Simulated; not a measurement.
The gradient vanishes at this geometry of [ZrF2(CH3)]+ (point group Cs).

```xyz
7

Zr     0.3592     0.0000    -1.0987
C     -0.3332     0.0000     0.9141
H     -1.4244     0.0000     1.0097
H      0.0689    -0.8788     1.4445
H      0.0689     0.8788     1.4445
F     -0.9484     0.0000    -2.4209
F      2.2089     0.0000    -1.2930
```
Charge +1, spin multiplicity 1.

Question: Minimum or saddle, according to PBE0-D3(BJ)/def2-TZVP with def2 ECPs, restricted?

Answer: Saddle of order 2, 147i, 53i cm⁻¹. Vibrational wavenumbers (cm⁻¹): 147i, 53i, 155, 170, 264, 523 (the lowest ones). The lowest imaginary mode moves mainly H3, H4, H5, C2, F7. Stepping along it and relaxing lowers the energy by 0.276 eV: the bonds are kept, in a shape that is pyramidal, angles summing to 319° (that point against this one: sorted bond angles differing by up to 18°; F–Zr–C–H torsions 58/61/177° against 0/58/122/180°), and the point group is then Cs (minimum). The finite-difference Hessian keeps the D3 coordination weights fixed.
